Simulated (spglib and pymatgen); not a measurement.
Space group P-62m (No. 189); a = b = 7.755 Å, c = 3.737 Å, α = β = 90.00°, γ = 120.00°

| atom | site | symmetry | x | y | z |
|---|---|---|---|---|---|
| Er | 3g | m2m | 0.4016 | 0.4016 | 0.5000 |
| Tl | 3f | m2m | 0.0000 | 0.2694 | 0.0000 |
| Pd | 2c | -6.. | 0.3333 | 0.6667 | 0.0000 |
| Pd | 1b | -62m | 0.0000 | 0.0000 | 0.5000 |

Q: List the strongest reflections for neutron radiation (λ = 1.5401 Å).

A: Simulated powder pattern, neutron, λ = 1.5401 Å (kinematic, ideal powder, no thermal factors, coherent scattering alone; the 30 strongest lines at most, above 1 %, up to 2θ = 90°):

```csv
2θ (°),d (Å),I/Imax (%),hkl
33.26,2.691,100,(1 1 -2 1)
35.32,2.538,47,(2 1 -3 0)
35.91,2.498,71,(2 0 -2 1)
40.24,2.239,54,(3 0 -3 0)
43.03,2.100,28,(2 1 -3 1)
48.67,1.869,29,(0002)
48.84,1.863,16,(3 1 -4 0)
53.16,1.721,11,(2 2 -4 1)
54.60,1.679,6.3,(4 0 -4 0)
55.02,1.667,15,(3 1 -4 1)
59.97,1.541,8.3,(3 2 -5 0)
60.37,1.531,7.8,(4 0 -4 1)
61.56,1.505,37,(2 1 -3 2)
63.40,1.465,6.5,(4 1 -5 0)
64.93,1.435,49,(3 0 -3 2)
65.45,1.424,74,(3 2 -5 1)
68.72,1.364,7.9,(4 1 -5 1)
71.43,1.319,18,(3 1 -4 2)
73.14,1.292,7.2,(3 3 -6 0)
74.71,1.269,18,(4 2 -6 0)
75.07,1.264,27,(5 0 -5 1)
76.14,1.249,7.8,(4 0 -4 2)
79.35,1.206,14,(5 1 -6 0)
80.75,1.189,11,(3 2 -5 2)
80.97,1.186,24,(1 1 -2 3)
82.49,1.168,20,(2 0 -2 3)
83.79,1.153,9.2,(4 1 -5 2)
84.27,1.148,31,(5 1 -6 1)
87.03,1.118,10,(2 1 -3 3)
89.83,1.091,8.2,(5 0 -5 2)
```

Structure: Materials Project mp-30609, relaxed with DFT. Worked out with spglib and pymatgen to 0.01 Å.
